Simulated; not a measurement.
Relaxation of [Ga(Me)2(NH3)]+ (multiplicity 1). Method: PBE0/def2-TZVP, unrestricted.

Input for the program:
```yaml
crystal:
  periodic: [false, false, false]
  atoms:
    - { symbol: Ga, position_ang: [-0.024, 0.4891, 0.1246] }
    - { symbol: C, position_ang: [1.521, 1.1603, -1.0727] }
    - { symbol: H, position_ang: [2.4254, 0.5125, -0.8486] }
    - { symbol: H, position_ang: [1.7887, 2.1754, -0.7827] }
    - { symbol: H, position_ang: [1.2922, 1.0781, -2.0679] }
    - { symbol: C, position_ang: [-1.4803, 0.6221, 1.4689] }
    - { symbol: H, position_ang: [-2.1702, -0.2732, 1.3836] }
    - { symbol: H, position_ang: [-2.0716, 1.5209, 1.2874] }
    - { symbol: H, position_ang: [-1.1011, 0.6593, 2.4849] }
    - { symbol: N, position_ang: [-0.0288, -1.707, -0.41] }
    - { symbol: H, position_ang: [-0.6655, -1.8395, -1.2013] }
    - { symbol: H, position_ang: [-0.3543, -2.3245, 0.3502] }
    - { symbol: H, position_ang: [0.8684, -2.0737, -0.7164] }
basis:
  gaussian: { orbitals: def2-TZVP }
hamiltonian:
  xc: pbe0
total_charge: 1
magnetization:
  spin_polarized: true
  initial_magnetization: 0
relax:
  f_tol: 0.004
  max_steps: 150
  escape_saddle: false
```

Output:

```
[...]
the calculation of the forces begins
reference -56073.78013478 eV, -2060.6734117800 hartree; 29, 29 occupied and 166, 166 virtual orbitals, 1324 factors
relax step  13: F+E_penalty+E_count = -56073.78010435 eV  Δ(F+E_penalty+E_count) = -7.301e-4 eV  max|allowed force component| = 2.931e-2 eV/Å  Δτ_max = 0.0488 Å  (32 SCF iters, accepted)
these checks for a lower state are left out or cut short: starts, cluster_reference, orbital_swaps, neighbouring_geometries, increment
integrals: 0.12 GiB planned
1324 factors; their error is unknown
mean field: 1.43 GiB planned
mean field -56073.78012421 eV, -2060.6734113915 hartree, gradient 8.9e-6 eV, S^2 0.000000; 0 other end points of the search recorded, 0 dependent functions left out
the calculation of the forces begins
reference -56073.78015455 eV, -2060.6734125065 hartree; 29, 29 occupied and 166, 166 virtual orbitals, 1324 factors
relax step  14: F+E_penalty+E_count = -56073.78012421 eV  Δ(F+E_penalty+E_count) = -1.986e-5 eV  max|allowed force component| = 1.041e-1 eV/Å  Δτ_max = 0.0630 Å  (30 SCF iters, accepted)
these checks for a lower state are left out or cut short: starts, cluster_reference, orbital_swaps, neighbouring_geometries, increment
integrals: 0.12 GiB planned
1324 factors; their error is unknown
mean field: 1.43 GiB planned
mean field -56073.78065800 eV, -2060.6734310079 hartree, gradient 1.5e-5 eV, S^2 0.000000; 0 other end points of the search recorded, 0 dependent functions left out
the calculation of the forces begins
reference -56073.78068834 eV, -2060.6734321227 hartree; 29, 29 occupied and 166, 166 virtual orbitals, 1324 factors
relax step  15: F+E_penalty+E_count = -56073.78065800 eV  Δ(F+E_penalty+E_count) = -5.338e-4 eV  max|allowed force component| = 3.546e-2 eV/Å  Δτ_max = 0.0042 Å  (26 SCF iters, accepted)
these checks for a lower state are left out or cut short: starts, cluster_reference, orbital_swaps, neighbouring_geometries, increment
integrals: 0.12 GiB planned
1324 factors; their error is unknown
mean field: 1.43 GiB planned
mean field -56073.78085176 eV, -2060.6734381285 hartree, gradient 9.3e-6 eV, S^2 0.000000; 0 other end points of the search recorded, 0 dependent functions left out
the calculation of the forces begins
reference -56073.78088208 eV, -2060.6734392426 hartree; 29, 29 occupied and 166, 166 virtual orbitals, 1324 factors
relax step  16: F+E_penalty+E_count = -56073.78085176 eV  Δ(F+E_penalty+E_count) = -1.938e-4 eV  max|allowed force component| = 4.055e-3 eV/Å  Δτ_max = 0.0192 Å  (32 SCF iters, accepted)
these checks for a lower state are left out or cut short: starts, cluster_reference, orbital_swaps, neighbouring_geometries, increment
integrals: 0.12 GiB planned
1324 factors; their error is unknown
mean field: 1.43 GiB planned
mean field evaluation 128: about -56073.7810 eV, gradient 9.3e-6 eV
mean field -56073.78100205 eV, -2060.6734436516 hartree, gradient 9.3e-6 eV, S^2 0.000000; 0 other end points of the search recorded, 0 dependent functions left out
the calculation of the forces begins
reference -56073.78103235 eV, -2060.6734447649 hartree; 29, 29 occupied and 166, 166 virtual orbitals, 1324 factors
relax step  17: F+E_penalty+E_count = -56073.78100205 eV  Δ(F+E_penalty+E_count) = -1.503e-4 eV  max|allowed force component| = 7.923e-3 eV/Å  Δτ_max = 0.0350 Å  (31 SCF iters, accepted)
these checks for a lower state are left out or cut short: starts, cluster_reference, orbital_swaps, neighbouring_geometries, increment
integrals: 0.12 GiB planned
1324 factors; their error is unknown
mean field: 1.43 GiB planned
mean field -56073.78094560 eV, -2060.6734415770 hartree, gradient 9.0e-6 eV, S^2 0.000000; 0 other end points of the search recorded, 0 dependent functions left out
the calculation of the forces begins
reference -56073.78097591 eV, -2060.6734426908 hartree; 29, 29 occupied and 166, 166 virtual orbitals, 1324 factors
relax step  18: F+E_penalty+E_count = -56073.78094560 eV  Δ(F+E_penalty+E_count) = +5.645e-5 eV  max|allowed force component| = 4.770e-2 eV/Å  Δτ_max = 0.0607 Å  (30 SCF iters, rejected (line search))
these checks for a lower state are left out or cut short: starts, cluster_reference, orbital_swaps, neighbouring_geometries, increment
integrals: 0.12 GiB planned
1324 factors; their error is unknown
mean field: 1.43 GiB planned
mean field -56073.78107453 eV, -2060.6734463151 hartree, gradient 9.3e-6 eV, S^2 0.000000; 0 other end points of the search recorded, 0 dependent functions left out
the calculation of the forces begins
reference -56073.78110482 eV, -2060.6734474284 hartree; 29, 29 occupied and 166, 166 virtual orbitals, 1324 factors
relax step  19: F+E_penalty+E_count = -56073.78107453 eV  Δ(F+E_penalty+E_count) = -7.248e-5 eV  max|allowed force component| = 1.116e-2 eV/Å  Δτ_max = 0.0295 Å  (31 SCF iters, accepted)
these checks for a lower state are left out or cut short: starts, cluster_reference, orbital_swaps, neighbouring_geometries, increment
integrals: 0.12 GiB planned
1324 factors; their error is unknown
mean field: 1.43 GiB planned
mean field -56073.78109135 eV, -2060.6734469333 hartree, gradient 9.3e-6 eV, S^2 0.000000; 0 other end points of the search recorded, 0 dependent functions left out
the calculation of the forces begins
reference -56073.78112165 eV, -2060.6734480468 hartree; 29, 29 occupied and 166, 166 virtual orbitals, 1324 factors
relax step  20: F+E_penalty+E_count = -56073.78109135 eV  Δ(F+E_penalty+E_count) = -1.682e-5 eV  max|allowed force component| = 1.056e-2 eV/Å  Δτ_max = 0.0155 Å  (32 SCF iters, accepted)
these checks for a lower state are left out or cut short: starts, cluster_reference, orbital_swaps, neighbouring_geometries, increment
integrals: 0.12 GiB planned
1324 factors; their error is unknown
mean field: 1.43 GiB planned
mean field -56073.78110024 eV, -2060.6734472599 hartree, gradient 1.8e-5 eV, S^2 0.000000; 0 other end points of the search recorded, 0 dependent functions left out
the calculation of the forces begins
reference -56073.78113054 eV, -2060.6734483734 hartree; 29, 29 occupied and 166, 166 virtual orbitals, 1324 factors
relax step  21: F+E_penalty+E_count = -56073.78110024 eV  Δ(F+E_penalty+E_count) = -8.886e-6 eV  max|allowed force component| = 4.988e-3 eV/Å  Δτ_max = 0.0062 Å  (24 SCF iters, accepted)
these checks for a lower state are left out or cut short: starts, cluster_reference, orbital_swaps, neighbouring_geometries, increment
integrals: 0.12 GiB planned
1324 factors; their error is unknown
mean field: 1.43 GiB planned
mean field evaluation 160: about -56073.7811 eV, gradient 4.8e-4 eV
mean field -56073.78110188 eV, -2060.6734473202 hartree, gradient 1.2e-5 eV, S^2 0.000000; 0 other end points of the search recorded, 0 dependent functions left out
the calculation of the forces begins
reference -56073.78113218 eV, -2060.6734484337 hartree; 29, 29 occupied and 166, 166 virtual orbitals, 1324 factors
relax step  22: F+E_penalty+E_count = -56073.78110188 eV  Δ(F+E_penalty+E_count) = -1.641e-6 eV  max|allowed force component| = 2.491e-3 eV/Å  Δτ_max = 0.0024 Å  (24 SCF iters, accepted)
integrals: 0.12 GiB planned
1324 factors; their error is unknown
mean field: 1.43 GiB planned
mean field -56073.78110188 eV, -2060.6734473202 hartree, gradient 1.5e-5 eV, S^2 0.000000; 1 other end points of the search recorded, 0 dependent functions left out
the calculation of the forces begins
reference -56073.78113218 eV, -2060.6734484337 hartree; 29, 29 occupied and 166, 166 virtual orbitals, 1324 factors
Total energy: -56073.78113218 eV, -2060.6734484337 hartree
Atom 0 at    -0.001026     0.371883     0.078014 Å, force     0.000663     0.000203     0.002491 eV/Å
Atom 1 at     1.406004     1.129042    -1.005227 Å, force    -0.000399    -0.000052    -0.001510 eV/Å
Atom 2 at     2.374303     0.719649    -0.705395 Å, force    -0.000159    -0.000220     0.000415 eV/Å
Atom 3 at     1.438574     2.212829    -0.893403 Å, force    -0.000135     0.000106     0.000067 eV/Å
Atom 4 at     1.247759     0.889474    -2.059618 Å, force     0.000390     0.000301    -0.000090 eV/Å
Atom 5 at    -1.412619     0.614866     1.372374 Å, force     0.001818     0.000774    -0.001274 eV/Å
Atom 6 at    -2.357472     0.224139     0.987111 Å, force    -0.002435    -0.000865    -0.000975 eV/Å
Atom 7 at    -1.540792     1.671047     1.609380 Å, force    -0.000210     0.001560    -0.000302 eV/Å
Atom 8 at    -1.174371     0.078827     2.294803 Å, force     0.000866    -0.001628     0.001646 eV/Å
Atom 9 at     0.009092    -1.696305    -0.355724 Å, force     0.000009    -0.000978    -0.000655 eV/Å
Atom 10 at    -0.652795    -1.925887    -1.096201 Å, force    -0.000082    -0.000200    -0.000100 eV/Å
Atom 11 at    -0.255579    -2.264221     0.447068 Å, force    -0.000197     0.000472     0.000074 eV/Å
Atom 12 at     0.918822    -2.025544    -0.673183 Å, force    -0.000130     0.000527     0.000213 eV/Å
Dipole moment:     0.000454    -0.839757    -0.179034 e Å
```

Vibrations at the relaxed geometry, end of the output:

```
Atom 5 at    -1.412619     0.614866     1.372375 Å, force     0.001849     0.000746    -0.001263 eV/Å
Atom 6 at    -2.357472     0.224139     0.987111 Å, force    -0.002475    -0.000841    -0.000969 eV/Å
Atom 7 at    -1.540792     1.671047     1.609380 Å, force    -0.000220     0.001556    -0.000290 eV/Å
Atom 8 at    -1.174371     0.078827     2.294803 Å, force     0.000870    -0.001635     0.001633 eV/Å
Atom 9 at     0.009092    -1.696305    -0.355724 Å, force     0.000015    -0.000970    -0.000645 eV/Å
Atom 10 at    -0.652795    -1.925887    -1.096201 Å, force    -0.000060    -0.000204    -0.000123 eV/Å
Atom 11 at    -0.255578    -2.264221     0.447068 Å, force    -0.000215     0.000478     0.000086 eV/Å
Atom 12 at     0.918822    -2.025544    -0.673183 Å, force    -0.000160     0.000499     0.000233 eV/Å
Dipole moment:     0.000455    -0.839758    -0.179035 e Å
Vibrations: 21.48 68.32 75.51 147.64 149.20 149.79 367.44 554.76 621.99 623.54 658.88 665.48 767.54 775.71 791.65 1248.28 1251.51 1321.52 1429.08 1436.94 1437.02 1443.89 1653.71 1653.94 3055.85 3057.26 3138.02 3139.34 3165.08 3165.53 3458.00 3552.94 3564.99 cm⁻¹, zero-point energy 3.013549 eV
```

Outcome: the intended bonds are there, in a shape that is planar with angles of 105°, 105° and 149°; minimum. No other multiplicity that converged ends lower. <S²> = 0.00. Bonds are judged by distance (1.2 times the sum of covalent radii, 1.32 for bridging hydrogen, 1.5 where pieces are held stiffly; atoms across a flat four-ring of two O, N, S or halogen bridges, and doubly bridged s-block atoms, are not joined).
